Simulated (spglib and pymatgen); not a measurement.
Space group Pnma (No. 62); a = 23.215 Å, b = 3.967 Å, c = 12.167 Å, α = 90.00°, β = 90.00°, γ = 90.00°

```csv
atom,site,symmetry,x,y,z
Y,4c,.m.,0.0732,0.7500,0.1502
Y,4c,.m.,0.1703,0.2500,0.0200
Y,4c,.m.,0.4517,0.2500,0.3735
Y,4c,.m.,0.2235,0.7500,0.2458
Y,4c,.m.,0.1015,0.2500,0.3623
Y,4c,.m.,0.0245,0.2500,0.6176
Y,4c,.m.,0.3457,0.2500,0.0796
Te,4c,.m.,0.1396,0.2500,0.7713
Te,4c,.m.,0.2326,0.2500,0.4505
```

Primitive lattice vectors (Å):
```
23.2154   0.0000   0.0000
 0.0000   3.9665   0.0000
 0.0000   0.0000  12.1672
```

Q: Give the reciprocal lattice vectors (with 2π) and the volume of the Brillouin zone.

A: rows in 1/Å:
```
0.2706  0.0000  0.0000
0.0000  1.5841  0.0000
0.0000  0.0000  0.5164
```

Zone volume 0.2214 Å⁻³.

Q: How many irreducible k-points remain of a Γ-centred 2×8×3 mesh, with time reversal?

A: 20 of 48.

Structure: Materials Project mp-642301, relaxed with DFT. (spglib and pymatgen; tolerance 0.01 Å.)
